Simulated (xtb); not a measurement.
C$_{2}$H$_{3}$AuN (SMILES C[N+]#[C-]->[Au+]), charge +1, singlet, from a rough starting geometry (GFN-xTB shapes and energies of metal compounds can be far from the true ones) (the multiplicity is a formal guess); GFN2-xTB in xtb.

Input for xtb:
```
$ xtb mol.xyz --gfn 2 --chrg 1 --opt vtight --json

# file mol.xyz
7

Au    -2.45429832    -1.82065412    -1.49226479
C      0.70914593     0.52472066     0.44093887
N     -0.32593013    -0.19540478    -0.19403168
C     -1.05563709    -0.84658131    -0.68810548
H      0.46984240     1.59448336     0.49948621
H      1.63363507     0.41147206    -0.11930420
H      0.93197870     0.13484468     1.51517111
```

Output, abridged:

```
   ID    Z sym.   atoms
    1   79 Au     1
    2    6 C      2, 4
    3    7 N      3
    4    1 H      5-7

           -------------------------------------------------
          |                Calculation Setup                |
           -------------------------------------------------

           -------------------------------------------------
          |                 G F N 2 - x T B                 |
           -------------------------------------------------

          ...................................................
          :                      SETUP                      :
          :.................................................:
          :  # basis functions                  25          :
          :  # atomic orbitals                  24          :
          :  # shells                           12          :
          :  # electrons                        26          :
          :  max. iterations                   250          :
          :  Hamiltonian                  GFN2-xTB          :
          :  restarted?                      false          :
          :  GBSA solvation                  false          :
          :  PC potential                    false          :
          :  electronic temp.          300.0000000     K    :
          :  accuracy                    1.0000000          :
          :  -> integral cutoff          0.2500000E+02      :
          :  -> integral neglect         0.1000000E-07      :
          :  -> SCF convergence          0.1000000E-05 Eh   :
          :  -> wf. convergence          0.1000000E-03 e    :
          :  Broyden damping             0.4000000          :
          :  net charge                          1          :
          :  unpaired electrons                  0          :
          ...................................................

 iter      E             dE          RMSdq      gap      omega  full diag
   1    -12.2208191 -0.122208E+02  0.652E+00    5.64       0.0  T
   2    -12.3108168 -0.899978E-01  0.443E+00    4.68       1.0  T
   3    -12.3176950 -0.687824E-02  0.258E+00    4.69       1.0  T
   4    -12.3134667  0.422838E-02  0.115E+00    4.88       1.0  T
   5    -12.3211231 -0.765644E-02  0.232E-01    4.70       1.0  T
   6    -12.3211625 -0.393955E-04  0.846E-02    4.74       1.0  T
   7    -12.3212082 -0.456620E-04  0.167E-02    4.73       2.3  T
   8    -12.3212076  0.598224E-06  0.120E-02    4.73       3.1  T
   9    -12.3212085 -0.967105E-06  0.917E-04    4.73      41.2  T
  10    -12.3212085  0.342268E-09  0.324E-04    4.73     116.5  T

   *** convergence criteria satisfied after 10 iterations ***

         :::::::::::::::::::::::::::::::::::::::::::::::::::::
         ::                     SUMMARY                     ::
         :::::::::::::::::::::::::::::::::::::::::::::::::::::
         :: total energy             -12.107417629309 Eh    ::
         :: gradient norm              0.241853251903 Eh/a0 ::
         :: HOMO-LUMO gap              4.727726463702 eV    ::
         ::.................................................::
         :: SCC energy               -12.321209072088 Eh    ::
         :: -> isotropic ES            0.118448984447 Eh    ::
         :: -> anisotropic ES         -0.014115258828 Eh    ::
         :: -> anisotropic XC          0.019659523021 Eh    ::
         :: -> dispersion             -0.002911864790 Eh    ::
         :: repulsion energy           0.213791442779 Eh    ::
         :: add. restraining           0.000000000000 Eh    ::
         :: total charge               1.000000000000 e     ::
         :::::::::::::::::::::::::::::::::::::::::::::::::::::

      -----------------------------------------------------------
     |                   =====================                   |
     |                        A N C O P T                        |
     |                   =====================                   |
     |               Approximate Normal Coordinate               |
     |                Rational Function Optimizer                |
      -----------------------------------------------------------
      -----------------------------------------------------------
     |                   =====================                   |
     |                        A N C O P T                        |
     |                   =====================                   |
     |               Approximate Normal Coordinate               |
     |                Rational Function Optimizer                |
      -----------------------------------------------------------

          ...................................................
          :                      SETUP                      :
          :.................................................:
          :   optimization level         verytight          :
          :   max. optcycles                   200          :
          :   ANC micro-cycles                  20          :
          :   degrees of freedom                15          :
          :.................................................:
          :   RF solver                   davidson          :
          :   write xtbopt.log                true          :
          :   linear?                        false          :
          :   energy convergence         0.1000000E-06 Eh   :
          :   grad. convergence          0.2000000E-03 Eh/α :
          :   maxmium RF displ.          1.0000000          :
          :   Hlow (freq-cutoff)         0.1000000E-01      :
          :   Hmax (freq-cutoff)         5.0000000          :
          :   S6 in model hess.         20.0000000          :
          ...................................................

generating ANC from exact Hessian ...
Using Lindh-Hessian (1995)
 Shifting diagonal of input Hessian by    8.7716880095262979E-003
 Lowest  eigenvalues of input Hessian
    0.000000    0.000000    0.000000    0.000000    0.000000    0.000000
[...]
 * total energy  :   -12.1074176 Eh     change       -0.5192895E-09 Eh
 * total energy  :   -12.1185463 Eh     change       -0.1112863E-01 Eh
 * total energy  :   -12.1192357 Eh     change       -0.6894591E-03 Eh
 * total energy  :   -12.1191755 Eh     change        0.6020063E-04 Eh
 * total energy  :   -12.1194139 Eh     change       -0.2383916E-03 Eh
 * total energy  :   -12.1194625 Eh     change       -0.4856107E-04 Eh
 * total energy  :   -12.1195402 Eh     change       -0.7767796E-04 Eh
 * total energy  :   -12.1196130 Eh     change       -0.7282273E-04 Eh
 * total energy  :   -12.1196374 Eh     change       -0.2444897E-04 Eh
 * total energy  :   -12.1196411 Eh     change       -0.3697087E-05 Eh
 * total energy  :   -12.1196414 Eh     change       -0.3267872E-06 Eh
 * total energy  :   -12.1196416 Eh     change       -0.1445998E-06 Eh
 * total energy  :   -12.1196417 Eh     change       -0.8117301E-07 Eh
   *** GEOMETRY OPTIMIZATION CONVERGED AFTER 13 ITERATIONS ***
[...]
          ...................................................

 iter      E             dE          RMSdq      gap      omega  full diag
   1    -12.3017326 -0.123017E+02  0.887E-05    4.38       0.0  T
   2    -12.3017326  0.896527E-11  0.872E-05    4.38     433.4  T
   3    -12.3017326 -0.554614E-10  0.210E-05    4.38    1795.9  T

   *** convergence criteria satisfied after 3 iterations ***

         :::::::::::::::::::::::::::::::::::::::::::::::::::::
         ::                     SUMMARY                     ::
         :::::::::::::::::::::::::::::::::::::::::::::::::::::
         :: total energy             -12.119641674807 Eh    ::
         :: gradient norm              0.000289485748 Eh/a0 ::
         :: HOMO-LUMO gap              4.381598158934 eV    ::
         ::.................................................::
         :: SCC energy               -12.301733128879 Eh    ::
         :: -> isotropic ES            0.118164420479 Eh    ::
         :: -> anisotropic ES         -0.014311238281 Eh    ::
         :: -> anisotropic XC          0.019732338782 Eh    ::
         :: -> dispersion             -0.002905197950 Eh    ::
         :: repulsion energy           0.182091454072 Eh    ::
         :: add. restraining           0.000000000000 Eh    ::
         :: total charge               1.000000000000 e     ::
         :::::::::::::::::::::::::::::::::::::::::::::::::::::

           -------------------------------------------------
          |                Property Printout                |
           -------------------------------------------------

    * Orbital Energies and Occupations

         #    Occupation            Energy/Eh            Energy/eV
      -------------------------------------------------------------
         1        2.0000           -0.8982504             -24.4426
         2        2.0000           -0.8538945             -23.2357
         3        2.0000           -0.7635311             -20.7767
         4        2.0000           -0.7635007             -20.7759
         5        2.0000           -0.7614078             -20.7190
         6        2.0000           -0.7207342             -19.6122
         7        2.0000           -0.6670727             -18.1520
         8        2.0000           -0.6670674             -18.1518
         9        2.0000           -0.6298469             -17.1390
        10        2.0000           -0.6298469             -17.1390
        11        2.0000           -0.6284845             -17.1019
        12        2.0000           -0.6284813             -17.1018
        13        2.0000           -0.6100013             -16.5990 (HOMO)
        14                         -0.4489806             -12.2174 (LUMO)
        15                         -0.4489543             -12.2167
        16                         -0.4299152             -11.6986
        17                         -0.1487666              -4.0481
        18                         -0.1487567              -4.0479
        19                         -0.1177430              -3.2039
        20                         -0.0342429              -0.9318
        21                          0.0340785               0.9273
        22                          0.0343375               0.9344
        23                          0.3161065               8.6017
        24                          0.9094377              24.7471
      -------------------------------------------------------------
                  HL-Gap            0.1610208 Eh            4.3816 eV
             Fermi-level           -0.5294910 Eh          -14.4082 eV

     #   Z          covCN         q      C6AA      α(0)
     1  79 Au       0.980     0.462   258.120    30.783
     2   6 C        3.685    -0.084    22.312     6.762
     3   7 N        1.826     0.139    19.487     6.541
     4   6 C        1.888     0.019    30.642     8.940
     5   1 H        0.924     0.155     1.361     1.824
     6   1 H        0.924     0.155     1.361     1.824
     7   1 H        0.924     0.155     1.361     1.825

 Mol. C6AA /au·bohr⁶  :       1163.313622
 Mol. C8AA /au·bohr⁸  :      60535.425087
 Mol. α(0) /au        :         58.500050

Wiberg/Mayer (AO) data.
largest (>0.10) Wiberg bond orders for each atom

 ---------------------------------------------------------------------------
     #   Z sym  total        # sym  WBO       # sym  WBO       # sym  WBO
 ---------------------------------------------------------------------------
     1  79 Au   1.122 --     4 C    0.995
     2   6 C    3.915 --     3 N    1.058     6 H    0.920     5 H    0.920
                             7 H    0.920
     3   7 N    3.767 --     4 C    2.610     2 C    1.058
     4   6 C    3.820 --     3 N    2.610     1 Au   0.995
     5   1 H    0.976 --     2 C    0.920
     6   1 H    0.976 --     2 C    0.920
     7   1 H    0.976 --     2 C    0.920
 ---------------------------------------------------------------------------

Topologies differ in total number of bonds
Writing topology from bond orders to xtbtopo.mol

molecular dipole:
                 x           y           z       tot (Debye)
 q only:       -1.496      -1.136      -0.905
   full:       -1.991      -1.502      -1.202       7.039
molecular quadrupole (traceless):
                xx          xy          yy          xz          yz          zz
 q only:        5.993      12.309      -1.526      10.132       7.499      -4.466
  q+dip:        8.480      17.400      -2.131      14.272      10.569      -6.349
   full:        8.352      17.140      -2.092      14.049      10.406      -6.260

optimized geometry written to: xtbopt.xyz

           -------------------------------------------------
          | TOTAL ENERGY              -12.119641674807 Eh   |
          | GRADIENT NORM               0.000289485748 Eh/α |
          | HOMO-LUMO GAP               4.381598158934 eV   |
           -------------------------------------------------

normal termination of xtb
```
